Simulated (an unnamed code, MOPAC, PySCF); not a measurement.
Quantity: vertical ionisation energy (energy after one electron is removed minus that of the parent at the parent's geometry), in eV, for 18 gas-phase cases. Each level is set beside frozen-core CCSD(T)/cc-pVTZ (unnamed code) at the same geometry; that level has limits of its own, so these are differences and not errors against nature. The cases were drawn at random from main-group species without core potentials whose T1 diagnostic is under 0.02 (0.04 for open shells) and whose DFT solution showed no instability where it was tested. HF, MP2 and DFT values come from PySCF or the unnamed code, semi-empirical ones (differences of heats of formation) from MOPAC.

```tsv
case	reference level	PBE-D3(BJ)/def2-TZVP
`B=BBC`	8.27	8.14
`S`	10.30	10.34
`C/C=C/S` (C–C–S–H torsion 0°)	8.49	8.19
`C=C[SiH2]C` (C–C–Si–C torsion 120°)	10.23	9.68
`N=C=CN`	8.17	7.96
`B=C=BN`	8.66	8.60
`O`	12.46	12.67
`BC1=CB1`	10.25	10.12
`C/C=[SiH]/C`	7.92	7.78
`C=C(F)F`	10.54	10.31
`[H]/B=C/N=B`	8.27	8.15
`C[C@@H]1C[SiH2]1`	8.87	8.64
`B=C=BC`	9.40	9.40
`C=C1CC1`	9.88	9.69
`C/[SiH]=[SiH]/[SiH3]`	7.61	7.48
`CC1C=C1`	9.74	9.45
`O/[SiH]=[SiH]\[SiH3]` (H–O–Si–Si torsion 156°)	7.86	7.76
`C#C[SiH3]`	10.93	10.44
```

```csv
level,cases,mean signed difference,mean absolute difference,largest
PBE-D3(BJ)/def2-TZVP,18,-0.171,0.199,-0.55
PBE0-D3(BJ)/def2-TZVP,7,-0.200,0.200,-0.366
TPSSh-D3(BJ)/def2-TZVP,5,-0.246,0.246,-0.348
ωB97X-D3(BJ)/def2-TZVP,7,-0.087,0.088,-0.161
frozen-core MP2/cc-pVTZ,18,+0.088,0.111,+0.290
B3LYP/6-31G*,18,-0.278,0.286,-0.54
PBE/6-31G*,18,-0.342,0.344,-0.72
SVWN5/6-31G*,17,-0.117,0.176,-0.57
minus the HOMO energy of AM1,18,-0.015,0.45,-1.54
minus the HOMO energy of B3LYP/6-31G*,18,-2.91,2.91,-4.56
minus the HOMO energy of HF/3-21G,18,+0.014,0.260,+0.70
minus the HOMO energy of HF/6-31G*,18,-0.077,0.326,+1.07
minus the HOMO energy of HF/STO-3G,18,-2.30,2.30,-4.16
minus the HOMO energy of PBE-D3(BJ)/def2-TZVP,18,-3.51,3.51,-5.49
minus the HOMO energy of PBE0-D3(BJ)/def2-TZVP,7,-2.19,2.19,-2.39
minus the HOMO energy of PM3,18,+0.374,0.58,+1.58
minus the HOMO energy of PM6,18,-0.210,0.45,-1.23
minus the HOMO energy of PM7,18,+0.290,0.47,-0.93
minus the HOMO energy of SVWN5/6-31G*,18,-3.72,3.72,-6.21
minus the HOMO energy of TPSSh-D3(BJ)/def2-TZVP,5,-2.98,2.98,-3.19
minus the HOMO energy of ωB97X-D3(BJ)/def2-TZVP,7,+0.051,0.086,+0.159
HF/6-31G*,18,-1.37,1.37,-1.89
HF/cc-pVTZ,18,-1.32,1.32,-1.73
```

PBE-D3(BJ)/def2-TZVP lies farthest off for `C=C[SiH2]C` (C–C–Si–C torsion 120°) (-0.55 eV); `C#C[SiH3]` (-0.49 eV); `C/C=C/S` (C–C–S–H torsion 0°) (-0.299 eV). It lies closest for `B=C=BC` (-0.004 eV); `S` (+0.043 eV); `B=C=BN` (-0.053 eV).
